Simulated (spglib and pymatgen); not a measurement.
Space group C2/m (No. 12); a = 14.4378 Å, b = 7.5057 Å, c = 10.4735 Å, α = γ = 90.00°, β = 124.59°

| atom | site | symmetry | x | y | z |
|---|---|---|---|---|---|
| Cs | 4i | m | 0.4166 | 0.0000 | 0.1376 |
| Cs | 4i | m | 0.1963 | 0.0000 | 0.3198 |
| Ge | 4i | m | 0.1160 | 0.0000 | 0.6811 |
| Se | 4i | m | 0.3905 | 0.5000 | 0.1044 |
| Se | 4i | m | 0.2083 | 0.5000 | 0.2747 |
| Se | 4h | 2 | 0.5000 | 0.2618 | 0.5000 |

Question: With the formal charges Cs +1, Ge +4, Se -2, give the electrostatic site potentials and the Ewald energy per formula unit.

Answer: Ewald energy -125.66 eV per Cs2GeSe3 (-12124 kJ/mol). Potentials: Cs (4i at 0.417, 0.000, 0.138) -8.20 V, Cs (4i at 0.196, 0.000, 0.320) -7.72 V, Ge (4i) -30.49 V, Se (4i at 0.390, 0.500, 0.104) 17.50 V, Se (4i at 0.208, 0.500, 0.275) 17.64 V, Se (4h) 21.58 V (zero of potential: the cell average). This is the point-charge term alone, without repulsion, polarisation or covalency.

The structure is the DFT-relaxed one (GGA, GGA+U or r2SCAN) of Materials Project entry mp-1102254. (spglib and pymatgen; tolerance 0.01 Å.)
